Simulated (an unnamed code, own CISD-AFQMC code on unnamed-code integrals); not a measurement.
H3AlGe, SMILES `[AlH2][GeH]` (singlet; the order of the spin states depends on the level) (charge 0, multiplicity 1). This singlet lies 0.24 eV below the relaxed triplet at the level composite: frozen-core CCSD(T) with HF/cc-pVQZ and the correlation energy extrapolated as X^-3 from cc-pVTZ and cc-pVQZ, plus CCSDT(Q) minus CCSD(T) in cc-pVDZ // PBE0-D3(BJ)/def2-TZVP (unnamed code); other levels give the other order.

Z-matrix (Å, degrees):
```
Al
H 1 1.5975
H 1 1.5975 2 118.10
Ge 1 2.5170 2 120.86 3 175.48
H 4 1.6155 1 77.19 2 -87.64
```
Charge 0, spin multiplicity 1.

Frozen-core correlation energies in cc-pVDZ at a geometry from PBE0-D3(BJ)/def2-TZVP, on an HF energy of -2318.93981 Ha (<S^2> = 0.00, restricted and unstable towards unrestricted orbitals). Wave-function levels are from the unnamed code, the walk from an own CISD-AFQMC code on the unnamed code integrals (time step 0.005/Ha, trial state from CCSD amplitudes, largest double 0.07).

| level | correlation energy (mHa) |
|---|---|
| MP2 | -160.5 |
| CCSD | -200.4 |
| CCSD(T) | -206.0 |
| CCSDT(Q) | -207.2 |

Problem. What correlation energy does phaseless AFQMC give, and where does it lie among these levels?

Solution. -207.0 ± 0.2 mHa (one standard error). AFQMC minus each level: MP2 -46.5 mHa, CCSD -6.6 mHa, CCSD(T) -1.0 mHa, CCSDT(Q) +0.2 mHa.
